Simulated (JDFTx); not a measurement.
An input for a modified build of JDFTx (Co(111), CANDLE, water, 1 M KF; bohr, hartree) and the course of its log:

```
lattice \
  4.6946188891 2.3473094351 0.0000000000 \
  0.0000000000 4.0656592077 0.0000000000 \
  0.0000000000 0.0000000000 41.7629473542
coords-type Lattice
ion Co 0.0000000000 0.0000000000 -0.1376749190 0
ion Co 0.3333333333 0.3333333333 -0.0458916400 0
ion Co 0.6666666667 0.6666666667 0.0458916400 0
ion Co 0.0000000000 0.0000000000 0.1376749190 0
ion-species pseudo/co_pbe_v1.2.upf
elec-cutoff 20 100
elec-ex-corr gga-PBE
coulomb-interaction Slab 001
coulomb-truncation-embed 0 0 0
kpoint-folding 12 12 1
elec-smearing Fermi 0.004
elec-n-bands 48
spintype z-spin
elec-initial-magnetization 6.8 no
initial-magnetic-moments Co 1.7 1.7 1.7 1.7
electronic-scf nIterations 100 energyDiffThreshold 1e-08 mixFraction 0.3
fluid LinearPCM
pcm-variant CANDLE
fluid-solvent H2O
fluid-cation K+ 1
fluid-anion F- 1
fluid-minimize nIterations 400 knormThreshold 1e-11
dump-name f0.$VAR
dump End State Ecomponents EigStats BandEigs Forces ElecDensity IonicPositions Fillings Kpoints Dtot FluidDebug BoundCharge FluidDensity
```

```
[one cycle in 5 is shown, and the last three; fluid-solver lines are left out]
	FillingsUpdate:  mu: -0.176849151  nElectrons: 68.000000  magneticMoment: [ Abs: 7.64857  Tot: +6.91826 ]
SCF: Cycle:  0   F: -594.750359997637020   dF: -2.203e-06   |Residual|: 1.952e-03   |deigs|: 1.157e-04
	FillingsUpdate:  mu: -0.175022156  nElectrons: 68.000000  magneticMoment: [ Abs: 7.64539  Tot: +6.91752 ]
SCF: Cycle:  5   F: -594.750374399945713   dF: -1.938e-06   |Residual|: 2.315e-04   |deigs|: 4.303e-04
	FillingsUpdate:  mu: -0.174190766  nElectrons: 68.000000  magneticMoment: [ Abs: 7.64645  Tot: +6.91716 ]
SCF: Cycle: 10   F: -594.750374874061208   dF: -2.709e-08   |Residual|: 1.044e-04   |deigs|: 1.048e-04
	FillingsUpdate:  mu: -0.174145780  nElectrons: 68.000000  magneticMoment: [ Abs: 7.64665  Tot: +6.91720 ]
SCF: Cycle: 15   F: -594.750374935753825   dF: -1.092e-07   |Residual|: 1.086e-04   |deigs|: 1.074e-04
	FillingsUpdate:  mu: -0.174056861  nElectrons: 68.000000  magneticMoment: [ Abs: 7.64659  Tot: +6.91733 ]
SCF: Cycle: 20   F: -594.750374865567323   dF: +9.765e-08   |Residual|: 1.288e-04   |deigs|: 1.111e-04
	FillingsUpdate:  mu: -0.174100859  nElectrons: 68.000000  magneticMoment: [ Abs: 7.64660  Tot: +6.91735 ]
SCF: Cycle: 25   F: -594.750374929351892   dF: +4.229e-08   |Residual|: 1.139e-04   |deigs|: 2.189e-05
	FillingsUpdate:  mu: -0.174107711  nElectrons: 68.000000  magneticMoment: [ Abs: 7.64660  Tot: +6.91735 ]
SCF: Cycle: 30   F: -594.750374966961090   dF: -1.444e-08   |Residual|: 4.115e-05   |deigs|: 1.899e-05
	FillingsUpdate:  mu: -0.174098472  nElectrons: 68.000000  magneticMoment: [ Abs: 7.64661  Tot: +6.91735 ]
SCF: Cycle: 35   F: -594.750374969289510   dF: -3.440e-08   |Residual|: 2.443e-05   |deigs|: 3.497e-05
	FillingsUpdate:  mu: -0.174113425  nElectrons: 68.000000  magneticMoment: [ Abs: 7.64661  Tot: +6.91735 ]
SCF: Cycle: 40   F: -594.750374963536046   dF: -4.633e-09   |Residual|: 2.440e-05   |deigs|: 9.231e-06
	FillingsUpdate:  mu: -0.174109621  nElectrons: 68.000000  magneticMoment: [ Abs: 7.64661  Tot: +6.91735 ]
SCF: Cycle: 45   F: -594.750374962326873   dF: +6.132e-09   |Residual|: 2.885e-05   |deigs|: 9.285e-06
	FillingsUpdate:  mu: -0.174109837  nElectrons: 68.000000  magneticMoment: [ Abs: 7.64661  Tot: +6.91735 ]
SCF: Cycle: 50   F: -594.750374964152570   dF: +4.236e-09   |Residual|: 2.380e-05   |deigs|: 1.002e-05
	FillingsUpdate:  mu: -0.174076332  nElectrons: 68.000000  magneticMoment: [ Abs: 7.64661  Tot: +6.91734 ]
SCF: Cycle: 55   F: -594.750374730029989   dF: +2.389e-07   |Residual|: 2.491e-04   |deigs|: 3.805e-05
	FillingsUpdate:  mu: -0.174113736  nElectrons: 68.000000  magneticMoment: [ Abs: 7.64661  Tot: +6.91734 ]
SCF: Cycle: 60   F: -594.750374955653569   dF: +9.060e-09   |Residual|: 3.661e-05   |deigs|: 1.466e-05
	FillingsUpdate:  mu: -0.174097811  nElectrons: 68.000000  magneticMoment: [ Abs: 7.64661  Tot: +6.91734 ]
SCF: Cycle: 65   F: -594.750374963689183   dF: -3.476e-07   |Residual|: 4.941e-05   |deigs|: 2.575e-05
	FillingsUpdate:  mu: -0.174093176  nElectrons: 68.000000  magneticMoment: [ Abs: 7.64661  Tot: +6.91734 ]
SCF: Cycle: 70   F: -594.750374927830762   dF: +3.135e-08   |Residual|: 1.130e-04   |deigs|: 2.210e-05
	FillingsUpdate:  mu: -0.174086932  nElectrons: 68.000000  magneticMoment: [ Abs: 7.64661  Tot: +6.91734 ]
SCF: Cycle: 75   F: -594.750374950961373   dF: +1.889e-08   |Residual|: 6.337e-05   |deigs|: 1.679e-05
	FillingsUpdate:  mu: -0.174111596  nElectrons: 68.000000  magneticMoment: [ Abs: 7.64661  Tot: +6.91734 ]
SCF: Cycle: 80   F: -594.750374963700324   dF: +3.198e-09   |Residual|: 2.317e-05   |deigs|: 1.304e-05
	FillingsUpdate:  mu: -0.174099071  nElectrons: 68.000000  magneticMoment: [ Abs: 7.64661  Tot: +6.91734 ]
SCF: Cycle: 85   F: -594.750374966010099   dF: -6.344e-08   |Residual|: 3.899e-05   |deigs|: 2.810e-05
	FillingsUpdate:  mu: -0.174091237  nElectrons: 68.000000  magneticMoment: [ Abs: 7.64661  Tot: +6.91734 ]
SCF: Cycle: 90   F: -594.750374917096906   dF: +4.069e-08   |Residual|: 1.261e-04   |deigs|: 2.253e-05
	FillingsUpdate:  mu: -0.174092063  nElectrons: 68.000000  magneticMoment: [ Abs: 7.64661  Tot: +6.91734 ]
SCF: Cycle: 95   F: -594.750374928821429   dF: +3.147e-08   |Residual|: 1.104e-04   |deigs|: 2.269e-05
	FillingsUpdate:  mu: -0.174114607  nElectrons: 68.000000  magneticMoment: [ Abs: 7.64661  Tot: +6.91734 ]
SCF: Cycle: 97   F: -594.750374953612095   dF: +9.645e-09   |Residual|: 3.887e-05   |deigs|: 1.719e-05
	FillingsUpdate:  mu: -0.174089455  nElectrons: 68.000000  magneticMoment: [ Abs: 7.64661  Tot: +6.91734 ]
SCF: Cycle: 98   F: -594.750374889605496   dF: +6.401e-08   |Residual|: 1.548e-04   |deigs|: 2.499e-05
	FillingsUpdate:  mu: -0.174097410  nElectrons: 68.000000  magneticMoment: [ Abs: 7.64661  Tot: +6.91734 ]
SCF: Cycle: 99   F: -594.750374963560603   dF: -7.396e-08   |Residual|: 4.961e-05   |deigs|: 8.046e-06
SCF: None of the convergence criteria satisfied after 100 iterations.
IonicMinimize: Iter:   0  F: -594.750374963560603  |grad|_K:  0.000e+00
IonicMinimize: Converged (|grad|_K<1.000000e-04).
```

This run gave no converged result. The loop ran out of cycles short of its threshold. It has stalled and not diverged: the last ten energies span 8e-08 Ha, so the total is near its end, but levels, forces and charges aren't shown converged.
